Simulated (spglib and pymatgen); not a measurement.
```yaml
crystal:
  lattice:
    - [6.34699, 0.00000, 0.00000]
    - [0.00000, 6.34699, 0.00000]
    - [0.00000, 0.00000, 6.34699]
  atoms:
    - { symbol: Ce, position: [0.11876, 0.88124, 0.38124] }
    - { symbol: Ce, position: [0.38124, 0.11876, 0.88124] }
    - { symbol: Ce, position: [0.61876, 0.61876, 0.61876] }
    - { symbol: Ce, position: [0.88124, 0.38124, 0.11876] }
    - { symbol: Si, position: [0.08947, 0.41053, 0.58947] }
    - { symbol: Si, position: [0.41053, 0.58947, 0.08947] }
    - { symbol: Si, position: [0.58947, 0.08947, 0.41053] }
    - { symbol: Si, position: [0.91053, 0.91053, 0.91053] }
    - { symbol: Ir, position: [0.68243, 0.81757, 0.18243] }
    - { symbol: Ir, position: [0.81757, 0.18243, 0.68243] }
    - { symbol: Ir, position: [0.18243, 0.68243, 0.81757] }
    - { symbol: Ir, position: [0.31757, 0.31757, 0.31757] }
```

Q: Compute the reciprocal basis b1, b2, b3 (a_i·b_j = 2π δ_ij).

A: rows in 1/Å:
```
0.9899  0.0000  0.0000
0.0000  0.9899  0.0000
0.0000  0.0000  0.9899
```

Zone volume 0.9701 Å⁻³.

Q: How many irreducible k-points remain of a Γ-centred 7×7×7 mesh, with time reversal?

A: 24 of 343.

Structure: Materials Project mp-21441, relaxed with DFT. By spglib and pymatgen, symprec 0.01 Å.
